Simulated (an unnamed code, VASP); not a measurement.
# Cross-check of TaGePt (TaGePt in the AlB2 type) between VASP and the unnamed code, part 2 of 2

Wanted: the spread between two codes on one cell, functional and k mesh. The cell is generated by rule, not measured, and may not be a known phase. The cell is taken from a series of runs on this material, whose earlier steps may have relaxed, scaled, displaced or heated it; both programs get it as it stands.

VASP 6.6.1 and the unnamed code.

So far: The structure; VASP: zone-centre phonons, PBE.

**3. The unnamed code: zone-centre phonons, PBE**

Level of this step: the unnamed code beside VASP: Kohn-Sham DFT, plane waves, PBE (unnamed code).

The unnamed code runs on its PAW soft_1 files.

The same cell, functional, mesh and smearing now go to the unnamed code, which takes its cutoff from its data sets.

Contents of input.yaml:

```yaml
crystal:
  lattice:
    - [4.3745863277, 3.2018e-06, 0.0]
    - [-2.1872959367, 3.78850129, 0.0]
    - [0.0, 0.0, 2.9283190932]
  atoms:
    - { symbol: Ta, position: [0.0, 0.0, 0.0] }
    - { symbol: Ge, position: [0.3333333333, 0.6666666667, 0.5] }
    - { symbol: Pt, position: [0.6666666667, 0.3333333333, 0.5] }
kpoints:
  mp_grid: { grid: [4, 4, 6] }
hamiltonian:
  xc: pbe
  pseudopotentials: { kind: paw, paw: { folder: soft_1 } }
scf:
  occupations: { method: methfessel_paxton, width: 0.2 }
output:
  eigenvalues: true
phonons:
  method: dfpt
  qmesh: [2, 2, 2]
  temperatures: { t_max: 1000, t_step: 50 }
  qpath:
    path:
      - [[0.0, 0.0, 0.0], [0.5, 0.0, 0.0], [0.33333333, 0.33333333, 0.0], [0.0, 0.0, 0.0], [0.0, 0.0, 0.5], [0.5, 0.0, 0.5], [0.33333333, 0.33333333, 0.5], [0.0, 0.0, 0.5]]
      - [[0.5, 0.0, 0.5], [0.5, 0.0, 0.0]]
      - [[0.33333333, 0.33333333, 0.5], [0.33333333, 0.33333333, 0.0]]
    npoints: 10
  electrical_resistivity:
    mesh: [8, 8, 8]
    temperatures: [20.0, 50.0, 77.0, 100.0, 150.0, 200.0, 300.0, 400.0, 600.0, 800.0]
  superconductivity: { mesh: [8, 8, 8], eliashberg_equations: false }
  electron_occupations: "off"
```

On the command line:

```bash
$ dft run input.yaml --threads 4 --pin off --max-ram 12288MiB --backend cpu --events-out ev --progress --plain --runs-dir out
```

Numbers of over 12 decimals in the logs are rounded to 6 here.

The program printed:

```text
Engine: dft, aarch64-unknown-linux-gnu
Pseudopotentials: kind: paw
Pseudopotential: Ta, paw, valence charge 13, recommended cutoff 420 eV (normal), soft_1/Ta.paw
Pseudopotential: Ge, paw, valence charge 14, recommended cutoff 420 eV (normal), soft_1/Ge.paw
Pseudopotential: Pt, paw, valence charge 18, recommended cutoff 420 eV (normal), soft_1/Pt.paw
Functional definition: PBE
  parameter kappa = 0.804
  parameter beta = 0.066725
  exchange = pbe_x(kappa = kappa, mu = beta*pi^2/3)
  correlation = pbe_c(beta = beta)
Crystal: 3 atoms, lattice volume = 48.531 Å³
Basis set: ecut = 420 eV, 963 PW (Γ), exchange–correlation on 60×60×40 points (8 copies of the dense FFT grid, shifted against one another)
Bands: 27, of which v1, the nominal top of the filled ones, is band 23 counted from 1 (22 counted from 0)
Symmetry: 12 space group operations
k-points: 16 of 96 (time reversal used)
Non-local potential: Ta, projectors of the file, l = 0: 3, l = 1: 2, l = 2: 2, l = 3: 1
Non-local potential: Ge, projectors of the file, l = 0: 2, l = 1: 2, l = 2: 3, l = 3: 1
Non-local potential: Pt, projectors of the file, l = 0: 3, l = 1: 2, l = 2: 2, l = 3: 1
PAW form: soft (Blöchl's): semilocal exchange-correlation on the pseudo side does not see the compensation charge
PAW one-centre angular grid: Ta, 590 points (default); XC on 64 Gauss nodes
PAW one-centre angular grid: Ge, 590 points (default); XC on 64 Gauss nodes
PAW one-centre angular grid: Pt, 590 points (default); XC on 64 Gauss nodes
Initial density: superposition of atomic densities (chi_scale 0.1, normalization cell, long waves kept (reshape's long-wave potential 0.00 eV rms))
Initial wavefunctions: pseudopotential atomic-orbital guess
Functional: x = pbe(κ = 0.804, μ = 0.219515), c = pbe(β = 0.066725)
SCF iter   1: F=—  HF=-26759.877897 eV  |F-HF|=—  |Δ(HF+E_count)|=         —  Δρ=2.24e-1  dr2=5.04e1  ethr=3.10e-3  ⟨swp⟩=4.1  Hψ=1468  notcnv=0
preconditioner: auto → none  [insulator: Δε(μ)=0.159 eV  Ē_g=13.258 eV  σ=0.200 eV  W_gap=0.58  n_scr=8 (ndim 8)  ℏωp=28.7 eV  f_vac=0.000  D(μ)=2.08/eV (n_scr^D=20)  ε∞_Penn≈5.7]
SCF iter   2: F=—  HF=-26755.151265 eV  |F-HF|=—  |Δ(HF+E_count)|=    4.73e0  S|Δr|=    0.00e0  Δρ=8.95e-2  dr2=8.81e0  ethr=3.10e-3  ⟨swp⟩=2.2  Hψ=980  notcnv=0  defer=3
SCF iter   3: F=—  HF=-26754.163591 eV  |F-HF|=—  |Δ(HF+E_count)|=   9.88e-1  S|Δr|=    0.00e0  Δρ=2.08e-2  dr2=3.34e-1  ethr=3.10e-3  ⟨swp⟩=2.2  Hψ=664  notcnv=0  defer=3
SCF iter   4: F=—  HF=-26754.108986 eV  |F-HF|=—  |Δ(HF+E_count)|=   5.46e-2  S|Δr|=    0.00e0  Δρ=5.96e-3  dr2=2.88e-2  ethr=7.43e-4  ⟨swp⟩=1.4  Hψ=528  notcnv=0
SCF iter   5: F=—  HF=-26754.104228 eV  |F-HF|=—  |Δ(HF+E_count)|=   4.76e-3  S|Δr|=    0.00e0  Δρ=2.09e-3  dr2=3.76e-3  ethr=6.40e-5  ⟨swp⟩=1.5  Hψ=490  notcnv=0
SCF iter   6: F=—  HF=-26754.103676 eV  |F-HF|=—  |Δ(HF+E_count)|=   5.52e-4  S|Δr|=    0.00e0  Δρ=2.67e-4  dr2=5.33e-5  ethr=8.35e-6  ⟨swp⟩=2.1  Hψ=521  notcnv=0
SCF iter   7: F=—  HF=-26754.103648 eV  |F-HF|=—  |Δ(HF+E_count)|=   2.82e-5  S|Δr|=    0.00e0  Δρ=1.08e-4  dr2=3.09e-6  ethr=1.18e-7  ⟨swp⟩=2.1  Hψ=663  notcnv=0
SCF iter   8: F=—  HF=-26754.103655 eV  |F-HF|=—  |Δ(HF+E_count)|=   6.93e-6  S|Δr|=    0.00e0  Δρ=2.00e-5  dr2=2.13e-7  ethr=6.87e-9  ⟨swp⟩=2.0  Hψ=658  notcnv=0
SCF iter   9: F=—  HF=-26754.103655 eV  |F-HF|=—  |Δ(HF+E_count)|=   3.68e-8  S|Δr|=    0.00e0  Δρ=2.98e-6  dr2=5.33e-9  ethr=4.73e-10  ⟨swp⟩=2.0  Hψ=546  notcnv=0
SCF iter  10: F=—  HF=-26754.103655 eV  |F-HF|=—  |Δ(HF+E_count)|=  6.33e-10  S|Δr|=    0.00e0  Δρ=7.98e-7  dr2=3.84e-10  ethr=1.18e-11  ⟨swp⟩=2.1  Hψ=521  notcnv=0
SCF iter  11: F=—  HF=-26754.103655 eV  |F-HF|=—  |Δ(HF+E_count)|=  6.55e-11  S|Δr|=    0.00e0  Δρ=1.68e-7  dr2=1.59e-11  ethr=1.00e-12  ⟨swp⟩=2.1  Hψ=590  notcnv=0
SCF iter  12: F=-26754.103655 eV  HF=-26754.103655 eV  |F-HF|=1.09e-11  |Δ(HF+E_count)|=  3.64e-12  S|Δr|=    0.00e0  Δρ=2.19e-8  dr2=1.33e-13  ethr=1.00e-12  ⟨swp⟩=5.4  Hψ=1668  notcnv=0
SCF 1 converged in 12 iterations: F = -26754.103655 eV  dr2 = 1.33e-13
  greatest PAW one-centre occupation: 1.000 electrons in one spin orbital (limit 2), on the Pt atom at site 2 (counted from 0), in its partial waves of l = 0
phonons: the bands overlap, so this run is a metal and interpolates without the dipole-dipole term. If the crystal is really an insulator or semiconductor, its LO-TO splitting is missing
NSCF: frozen V_eff on 16 k-points
NSCF: frozen V_eff on 40 k-points
[...]
k-point 2: bands = [... 19 lower, 18.3032, 18.8535, 18.8535, 20.0600, 20.2267, 20.2267, 22.0433, 23.6100]
  k-point 15: bands = [... 19 lower, 16.5120, 17.0248, 17.8117, 19.0002, 20.6397, 21.6430, 22.4394, 23.3588]
--- Phonons (Γ-DFPT): 6 representative perturbations + reference (Σ response iterations 26) ---
  ASR residual: 2.131e-5 → 0.000e0 eV/Å²; symmetrization residual: 4.908e-7 eV/Å²
  ASR residual per site (eV/Å²): 1.25e-5 6.42e-6 2.13e-5
  Γ frequencies (cm⁻¹): 0.00 0.00 0.00 78.34 104.25 155.87 155.87 234.44 234.44
--- Phonons (arbitrary-q DFPT): 4 irreducible q on the 2×2×2 mesh ---
  q = [0.0000, 0.0000, 0.0000] (star 1, of the zone-centre solve; hermiticity 7.07e-8, symmetrization 2.46e-9): -0.00 -0.00 -0.00 78.34 104.25 155.87 155.87 234.44 234.44
[...]
scattering by harmonic phonons alone, with no dipole-dipole term; scattering by other electrons, impurities, surfaces and spin disorder is left out, and so is spin–orbit coupling
  the resistivity is that of a variational response, whose dependence on the energy is improved iteratively
  at the Fermi level of each mesh (of a tensor a third of its trace):
           mesh   spin    states/(eV spin)  plasma energy (eV)         λ      λ_tr    ħω_log (meV)
          8×8×8                     1.0291              4.4806    0.8710    0.8711          10.212
          4×4×4                     0.7550              4.1235    0.6867    0.7478           9.832
  resistivity on the deck's mesh, µΩ·cm:
     T (K)       trace/3  mesh converged            xx            yy            zz    lowest order   relaxation time
     20.00     3.8443e-1              no     4.7474e-1     4.7474e-1     2.0382e-1       5.9039e-1         3.8964e-1
     50.00      4.9813e0              no      5.9625e0      5.9625e0      3.0187e0        5.6309e0          4.8587e0
     77.00      1.0689e1              no      1.2697e1      1.2697e1      6.6729e0        1.1322e1          1.0435e1
    100.00      1.5540e1              no      1.8421e1      1.8421e1      9.7799e0        1.6184e1          1.5199e1
    150.00      2.5805e1              no      3.0546e1      3.0546e1      1.6325e1        2.6628e1          2.5295e1
    200.00      3.5865e1              no      4.2430e1      4.2430e1      2.2734e1        3.6955e1          3.5192e1
    300.00      5.5649e1              no      6.5756e1      6.5756e1      3.5436e1        5.7339e1          5.4654e1
    400.00      7.5157e1              no      8.8631e1      8.8631e1      4.8211e1        7.7477e1          7.3854e1
    600.00      1.1380e2              no      1.3342e2      1.3342e2      7.4556e1        1.1743e2          1.1190e2
    800.00      1.5222e2              no      1.7729e2      1.7729e2      1.0208e2        1.5730e2          1.4981e2
  mean free path at 20 K (of a tensor a third of its trace): 601 nm by what each carries, 326 by the Fermi surface alone
  Hall coefficient in a weak field at 20 K (a third of the trace): -1.514e-10 m³/C (how far it moves between the two finest meshes is not known); by each state's relaxation time: -1.348e-10 m³/C; by a constant relaxation time: -1.607e-10 m³/C
  mean free path at 50 K (of a tensor a third of its trace): 35.1 nm by what each carries, 24.5 by the Fermi surface alone
  Hall coefficient in a weak field at 50 K (a third of the trace): -2.259e-10 m³/C (how far it moves between the two finest meshes is not known); by each state's relaxation time: -2.201e-10 m³/C; by a constant relaxation time: -1.608e-10 m³/C
  mean free path at 77 K (of a tensor a third of its trace): 15.2 nm by what each carries, 11.3 by the Fermi surface alone
  Hall coefficient in a weak field at 77 K (a third of the trace): -2.237e-10 m³/C (how far it moves between the two finest meshes is not known); by each state's relaxation time: -2.197e-10 m³/C; by a constant relaxation time: -1.613e-10 m³/C
  mean free path at 100 K (of a tensor a third of its trace): 10.2 nm by what each carries, 7.79 by the Fermi surface alone
  Hall coefficient in a weak field at 100 K (a third of the trace): -2.216e-10 m³/C (how far it moves between the two finest meshes is not known); by each state's relaxation time: -2.185e-10 m³/C; by a constant relaxation time: -1.617e-10 m³/C
  mean free path at 150 K (of a tensor a third of its trace): 6.06 nm by what each carries, 4.69 by the Fermi surface alone
  Hall coefficient in a weak field at 150 K (a third of the trace): -2.212e-10 m³/C (how far it moves between the two finest meshes is not known); by each state's relaxation time: -2.186e-10 m³/C; by a constant relaxation time: -1.629e-10 m³/C
  mean free path at 200 K (of a tensor a third of its trace): 4.36 nm by what each carries, 3.37 by the Fermi surface alone
  Hall coefficient in a weak field at 200 K (a third of the trace): -2.226e-10 m³/C (how far it moves between the two finest meshes is not known); by each state's relaxation time: -2.201e-10 m³/C; by a constant relaxation time: -1.641e-10 m³/C
  mean free path at 300 K (of a tensor a third of its trace): 2.83 nm by what each carries, 2.17 by the Fermi surface alone
  Hall coefficient in a weak field at 300 K (a third of the trace): -2.265e-10 m³/C (how far it moves between the two finest meshes is not known); by each state's relaxation time: -2.238e-10 m³/C; by a constant relaxation time: -1.665e-10 m³/C
  mean free path at 400 K (of a tensor a third of its trace): 2.12 nm by what each carries, 1.61 by the Fermi surface alone
  Hall coefficient in a weak field at 400 K (a third of the trace): -2.302e-10 m³/C (how far it moves between the two finest meshes is not known); by each state's relaxation time: -2.275e-10 m³/C; by a constant relaxation time: -1.689e-10 m³/C
  mean free path at 600 K (of a tensor a third of its trace): 1.43 nm by what each carries, 1.06 by the Fermi surface alone
  Hall coefficient in a weak field at 600 K (a third of the trace): -2.350e-10 m³/C (how far it moves between the two finest meshes is not known); by each state's relaxation time: -2.325e-10 m³/C; by a constant relaxation time: -1.734e-10 m³/C
  mean free path at 800 K (of a tensor a third of its trace): 1.09 nm by what each carries, 0.789 by the Fermi surface alone
  Hall coefficient in a weak field at 800 K (a third of the trace): -2.358e-10 m³/C (how far it moves between the two finest meshes is not known); by each state's relaxation time: -2.337e-10 m³/C; by a constant relaxation time: -1.771e-10 m³/C
  the resistivity times a path that all electrons share, by the Fermi surface of the deck's mesh alone (a third of the trace): 1.212e-15 Ω·m²
  not converged in the mesh (λ; λ_tr; the resistivity at 20 K by 42.70 %; the resistivity at 50 K by 30.55 %; the resistivity at 77 K by 27.94 %; the resistivity at 100 K by 27.13 %; the resistivity at 150 K by 26.00 %; the resistivity at 200 K by 25.17 %; the resistivity at 300 K by 24.80 %; the resistivity at 400 K by 26.01 %; the resistivity at 600 K by 30.86 %; the resistivity at 800 K by 36.14 %): between neighb [...]
  vibrations of 8 cells: unjudged by the run; compare a larger repeat
  the changes of the potential over all sites missed a rigid shift's by 0.00 % (the site terms' by 0.03 %)
  between the force constants' wavevectors the phonons are obtained by Fourier interpolation alone: phonons.electron_occupations is off
[the section on superconductivity is kept apart]
```

The job ended after 75 s (4 threads of Arm Neoverse V1, shared host; peak memory 0.71 GiB).

**4. Comparison**

Known differences besides the potentials themselves: VASP's run holds the zone centre alone; the data sets hold 45 valence electrons in the unnamed code (on its PAW soft_1 files) and 35 in VASP; the cutoff is 420 eV in the unnamed code and 500 eV in VASP. Total energies have different zeros and are not compared.

Both answers:

```csv
quantity,unnamed code,VASP,difference
optical mode 1 (cm⁻¹),78.3,78.9,-0.73 %
optical mode 2 (cm⁻¹),104.2,104.5,-0.23 %
optical mode 3 to 4 (cm⁻¹),155.9,156.0,-0.09 %
optical mode 5 to 6 (cm⁻¹),234.4,235.1,-0.30 %
```

Modes are paired by rising frequency, not by their patterns, so a pair may set unlike modes beside each other; they are those without the splitting of longitudinal modes.

**5. The unnamed code: single point, PBE**

A single point takes one fixed geometry, so differences don't come from the geometry; what else differs is listed under the comparison. The cell compared in this pair holds 55.79 Å³, against 48.53 Å³ for the pair before.

The cell is taken from a series of runs on this material, whose earlier steps may have relaxed, scaled, displaced or heated it; both programs get it as it stands.

Contents of input.yaml:

```yaml
crystal:
  lattice:
    - [3.94411, 0.0, 0.0]
    - [-1.97206, 3.4157, 0.0]
    - [0.0, 0.0, 4.14132]
  atoms:
    - { symbol: Ta, position: [0.0, 0.0, 0.0] }
    - { symbol: Ge, position: [0.33333333, 0.66666667, 0.5] }
    - { symbol: Pt, position: [0.66666667, 0.33333333, 0.5] }
kpoints:
  mp_grid: { grid: [6, 6, 4] }
hamiltonian:
  xc: pbe
  pseudopotentials: { kind: paw, paw: { folder: soft_1 } }
scf:
  occupations: { method: gaussian, width: 0.1 }
output:
  forces: true
  stress: true
  eigenvalues: true
```

The program printed:

```text
[...]
Crystal: 3 atoms, lattice volume = 55.791 Å³
Basis set: ecut = 420 eV, 1105 PW (Γ), exchange–correlation on 54×54×60 points (8 copies of the dense FFT grid, shifted against one another)
Bands: 27, of which v1, the nominal top of the filled ones, is band 23 counted from 1 (22 counted from 0)
Symmetry: 12 space group operations
[...]
k-points: 21 of 144 (time reversal used)
[...]
--- Band table (eV; the first three rows and the last of 21) ---
  k-point 0: bands = [... 19 lower, 14.9334, 15.6239, 15.6261, 15.6261, 17.1603, 17.1603, 18.8701, 21.8698]
  k-point 1: bands = [... 19 lower, 13.6914, 15.9305, 15.9305, 16.1596, 17.4401, 17.4401, 19.8149, 21.3968]
  k-point 2: bands = [... 19 lower, 13.3622, 16.7631, 16.9302, 16.9302, 17.0220, 17.0220, 20.2099, 20.6687]
  k-point 20: bands = [... 19 lower, 13.1717, 13.2700, 14.8876, 14.9238, 17.4858, 18.7635, 18.8804, 19.2917]
[key lines of the parts left out:]
SCF converged after 9 iterations
Free energy (F): -26752.514009 eV
Fermi energy:    15.982475 eV
P = ⅓ Tr σ = -1.0134 GPa (-10.134 kbar)
```

Run time: 1.7 s. Hardware: 4 threads of Arm Neoverse V1, shared host; peak memory 0.37 GiB.

The run ends at a pressure of -1.01 GPa.

**6. VASP: single point, PBE**

The same cell, functional, mesh and smearing now go to VASP, with its own data sets.

Contents of INCAR:

```
SYSTEM = TaGePt
PREC = Accurate
ENCUT = 500
EDIFF = 1E-06
NELM = 120
ISMEAR = 0
SIGMA = 0.1
LREAL = .FALSE.
ALGO = Normal
GGA = PE
NBANDS = 23
LASPH = .TRUE.
LORBIT = 11
LWAVE = .FALSE.
LCHARG = .FALSE.
ISIF = 2
GGA_COMPAT = .FALSE.
```

Contents of POSCAR:

```
TaGePt
1.0
    3.9441100000      0.0000000000      0.0000000000
   -1.9720600000      3.4157000000      0.0000000000
    0.0000000000      0.0000000000      4.1413200000
Ta Ge Pt
1 1 1
Direct
    0.0000000000      0.0000000000      0.0000000000
    0.3333333300      0.6666666700      0.5000000000
    0.6666666700      0.3333333300      0.5000000000
```

Contents of KPOINTS:

```
Automatic mesh
0
Gamma
6 6 4
0 0 0
```

The projector-augmented-wave data sets are Ta_pv, Ge_d and Pt (PBE family, release 64).

On the command line:

```bash
$ mpirun -np 1 vasp_std
```

The program printed:

```text
[... set-up lines as in an earlier step ...]
 entering main loop
       N       E                     dE             d eps       ncg     rms          rms(c)
DAV:   1     0.296559441150E+03    0.29656E+03   -0.17233E+04  1163   0.302E+03
DAV:   2     0.811586719310E+01   -0.28844E+03   -0.27883E+03  1022   0.716E+02
DAV:   3    -0.229635187718E+02   -0.31079E+02   -0.30677E+02  1162   0.137E+02
DAV:   4    -0.240743696747E+02   -0.11109E+01   -0.11088E+01  1093   0.273E+01
[...]
DAV:  11    -0.219939349162E+02   -0.11125E-06   -0.54917E-04  1240   0.234E-01    0.286E-02
DAV:  12    -0.219939284343E+02    0.64819E-05   -0.54388E-05  1268   0.905E-02    0.141E-02
DAV:  13    -0.219939283427E+02    0.91664E-07   -0.44201E-06   875   0.170E-02
   1 F= -.21993928E+02 E0= -.21987585E+02  d E =-.126876E-01
```

From OUTCAR (step 6):

```text
  Total        3.5282904      3.5282915     -8.0322210     -0.0000052      0.0000000     -0.0000000
  in kB      101.3228447    101.3228770   -230.6634064     -0.0001483      0.0000000     -0.0000000
  external PRESSURE =      -9.3392283 kB  Pullay stress =       0.0000000 kB

 POSITION                                       TOTAL-FORCE (eV/Angst)
 -----------------------------------------------------------------------------------
      0.00000      0.00000      0.00000        -0.000000      0.000000      0.000000
     -0.00000      2.27713      2.07066         0.000000     -0.000000      0.000000
      1.97205      1.13857      2.07066         0.000000      0.000000      0.000000
 -----------------------------------------------------------------------------------
    total drift:                                0.000130      0.000013     -0.000000

  FREE ENERGIE OF THE ION-ELECTRON SYSTEM (eV)
  ---------------------------------------------------
  free  energy   TOTEN  =       -21.9939283427 eV

  energy  without entropy=      -21.9812407819  energy(sigma->0) =      -21.98758456

[... 3 further parts left out ...]
[key lines of the parts left out:]
E-fermi :   7.0671
```

The run ends at a pressure of -0.93 GPa.

**7. Differences**

What differs besides the data sets and the points named for the pairs above, as far as they apply: the data sets hold 45 valence electrons in the unnamed code (on its PAW soft_1 files) and 35 in VASP. Total energies have different zeros and are not compared.

The two programs side by side:

```csv
quantity,unnamed code,VASP,difference
pressure (GPa),-1.01,-0.93,-0.08
```

**8. Outcome**

```yaml
r_m_s_difference_of_the_optical_zone_centre_modes_each_program_s_sorted_by_frequency_zone_centre_phonons_pbe: 0.48 cm⁻¹
difference_in_optical_mode_1_zone_centre_phonons_pbe: -0.7 %
difference_in_pressure_single_point_pbe: -0.080 GPa
```

**Reading.** The difference in pressure is -0.080 GPa (single point, PBE), within the 1 GPa picked in this series as the mark of a large difference. The data sets hold unlike numbers of valence electrons (45 in the unnamed code and 35 in VASP), so part of the differences may come from the potentials. Among the rows given in per cent, the largest difference of the zone-centre phonons, PBE pair is in optical mode 1, -0.7 %. How closely two codes agree says nothing of how well the functional describes the real material.

[Lines on the potential files, build, host, timing and source positions are cut from VASP's logs without a mark.]

[Logs are printed without paths, hosts, clocks, repeated set-up lines and the standing remarks that a program may print on its own settings, such as how far it seeks lower states.]

[Hosts, paths, dates, database ids (printed as entryN), source tags and the programs' standing remarks are cut or masked in the printed files.]

[VASP runs that did not converge can be left out without a line of their own.]
